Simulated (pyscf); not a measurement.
This saddle point was located with ωB97X-D3(BJ)/def2-SVP in PySCF.

```xyz
16

Si    -0.8847    -0.6018     1.9487
Si     0.9643    -0.1920     0.6002
Si     0.2849    -0.2381    -1.8836
Si    -1.7855     0.7948    -1.5615
H     -1.9714    -1.1434     1.0810
H     -0.5289    -1.6299     2.9659
H     -1.3779     0.6331     2.6247
H      2.3483    -0.2481     1.1363
H      0.8648     1.2417     0.1333
H      0.1073    -1.3715    -2.8462
H      1.3344     0.6762    -2.4097
H     -2.8413    -0.2566    -1.5128
H     -2.0709     1.7253    -2.6919
H     -1.7938     1.5585    -0.2809
F      1.0553    -2.1435     0.2971
H      0.7931    -1.4367    -0.6717
```

Surface: singlet, charge 0. Lowest wavenumbers (cm⁻¹): 1235i, 62, 87, 121, 141.

Question: Name the species on either side of this saddle.

Answer: H₃Si–SiH₂–SiH₂–SiH₃ (SMILES [SiH3][SiH2][SiH2][SiH3]) + HF (SMILES F) ⇌ F–SiH₂–SiH₃ (SMILES F[SiH2][SiH3]) + H₃Si–SiH₃ (SMILES [SiH3][SiH3]), a four-centre exchange read from left to right: Si–Si, F–H broken and F–Si, H–Si formed. At ωB97M-D3(BJ)/def2-TZVP it lies +34.7 kcal/mol from the left side and +62.1 kcal/mol from the right (each side as separated species at their lowest minima found). At the saddle there is also a short H–Si contact that neither side keeps. One saddle was located; it need not be the lowest between these sides.
